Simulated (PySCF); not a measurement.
Gas-phase reaction: 4 CH₂NH = 2 CH₃CN + 6 H + N₂

Method: PySCF energies plus ideal-gas RRHO corrections (1 bar). † marks an energy on the PBE0/def2-TZVP geometry and frequencies; other levels use their own. CCSD(T) freezes the core. 6-31G* has spherical d functions here. Open shells (unrestricted): H (multiplicity 2); the rest are closed-shell singlets. B3LYP is the form with VWN-RPA correlation. CH₂NH: computed as isolated molecules; such fragments, hydroxides, amides, oligomers or adducts are transient or little studied in the gas. CCSD(T) isn't extrapolated to the basis-set limit; its ΔH°(298 K) is 1004.9 kJ in def2-SVP and 1080.1 kJ in def2-TZVPP. The harmonic model lacks anharmonicity and excited electronic states, which grow with temperature; levels with a mode under 35 cm⁻¹ are left out.

ΔH° and ΔS° at 298 K: B3LYP/6-31G* 1108 kJ, 456 J/K; BLYP/def2-TZVP† 1096 kJ, 456 J/K; CCSD(T)/def2-SVP† 1005 kJ, 456 J/K; CCSD(T)/def2-TZVPP† 1080 kJ, 456 J/K.

Problem. With the heat capacities included, give log10 K (1 bar) at 1000, 1200, 1400, 1800, 2500 K from B3LYP/6-31G*, BLYP/def2-TZVP†, CCSD(T)/def2-SVP†, CCSD(T)/def2-TZVPP†.

Solution. 
```tsv
T (K)	B3LYP/6-31G*	BLYP/def2-TZVP†	CCSD(T)/def2-SVP†	CCSD(T)/def2-TZVPP†
1000	-31.7	-31.0	-26.3	-30.2
1200	-21.5	-21.0	-17.0	-20.3
1400	-14.2	-13.8	-10.4	-13.2
1800	-4.5	-4.1	-1.4	-3.6
2500	5.2	5.5	7.4	5.8
```
